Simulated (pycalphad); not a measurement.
Source of the numbers: pycalphad with the COST 507 light-alloy database (1999); pressure 1 atm. These are 1990s assessments: newer ones move some temperatures and phases. Phase fractions are per mole of atoms.

Q: Give the equilibrium state of Al-0.69Mn-2.34Fe (at.%) at 602 °C.

A: 
```
T = 875.00 K, P = 101325 Pa, N = 1 mol of atoms
G = -37454 J/mol, H = 12491 J/mol, S = 57.08 J/(mol K)  (SER reference)
chemical potentials (J/mol): Al -34412, Mn -126909, Fe -137140
phase             fraction      x(Al)      x(Mn)      x(Fe)
FCC_A1              0.8505     0.9989   0.000974   0.000109
AL13FE4             0.0853     0.7631     0.0237     0.2132
AL6MN               0.0642     0.8571     0.0630     0.0798
```

Q: Give the equilibrium state of Al-0.69Mn-2.34Fe (at.%) at 752 °C.

A: liquid, fraction 0.972, with 0.64 Mn, 1.8 Fe at.%; AL13FE4, fraction 0.028, with 2.2 Mn, 21.6 Fe at.%.

Database names, with the compositions (at.%) that they take in these runs: AL13FE4: Al 76 Fe 21-23 Mn 1-3; AL6MN: Al 86 Fe 7-10 Mn 4-7. FCC_A1 is fcc.
